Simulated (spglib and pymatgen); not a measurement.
Simulated powder pattern, Cu Kα1, λ = 1.54056 Å (kinematic, ideal powder, no thermal factors, no anomalous dispersion; the 14 strongest lines at most, above 1 %, up to 2θ = 90°):

```tsv
2θ (°)	I/Imax (%)
29.84	100
29.88	100
29.90	99
36.81	15
42.68	34
42.74	34
42.86	33
52.98	41
53.02	41
53.10	41
61.99	21
62.08	20
62.13	20
78.31	20
```

### Question
Which structure gives this pattern?
(A) Ba2ZrTiO6, Fm-3m (No. 225), a = b = c = 8.2934 Å, α = β = γ = 90.00°
(B) BaSrZr2O6, Cmmm (No. 65), a = 8.4335 Å, b = 8.4670 Å, c = 4.2279 Å, α = β = γ = 90.00°
(C) BaSr(SnO3)2, Fm-3m (No. 225), a = b = c = 8.3031 Å, α = β = γ = 90.00°
(D) SrZr4(AsO4)6, R-3, hexagonal axes (No. 148), a = b = 9.1746 Å, c = 24.3508 Å, α = β = 90.00°, γ = 120.00°

### Answer
B, BaSrZr2O6, Cmmm (No. 65), a = 8.4335 Å, b = 8.4670 Å, c = 4.2279 Å, α = β = γ = 90.00°

Other candidates: SrZr4(AsO4)6, DFT-relaxed, Materials Project mp-1202083; BaSr(SnO3)2, DFT-relaxed, Materials Project mp-1227736; Ba2ZrTiO6, DFT-relaxed, Materials Project mp-1078457.

Coordinates from mp-1521140 of the Materials Project (computed, not measured). By spglib and pymatgen, symprec 0.01 Å.
